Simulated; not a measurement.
Complexes with F (SMILES), at minima found by a random search and relaxed with B3LYP-D3(BJ)/def2-TZVP or GFN2-xTB; rigid monomers, counterpoise for basis-set methods; #1 marks a second minimum.

Comparison levels: MP2/CBS(aug-cc-pVDZ, aug-cc-pVTZ) + ΔCCSD(T)/aug-cc-pVDZ for OB(O)O ··· F, C[Se]C ··· F, C[O][GaH2] ··· F, CCN ··· F; MP2/CBS(aug-cc-pVTZ, aug-cc-pVQZ) + ΔCCSD(T)/aug-cc-pVDZ for OB(O)F ··· F; MP2/CBS(def2-TZVPPD, def2-QZVPPD) + ΔCCSD(T)/def2-TZVPPD for [SiH3][SeH] ··· F. Inner cores are frozen. CBS: X⁻³ on the correlation energy.

Computed with the unnamed code.

**Question.** Order OB(O)O ··· F, OB(O)F ··· F, C[Se]C ··· F, C[O][GaH2] ··· F, [SiH3][SeH] ··· F, CCN ··· F by the interaction energy at the comparison level, lowest first.

**Answer.** CCN ··· F (-15.51 kcal/mol), C[O][GaH2] ··· F (-12.24 kcal/mol), OB(O)O ··· F (-8.59 kcal/mol), C[Se]C ··· F (-7.64 kcal/mol), OB(O)F ··· F (-7.31 kcal/mol), [SiH3][SeH] ··· F (-5.05 kcal/mol)
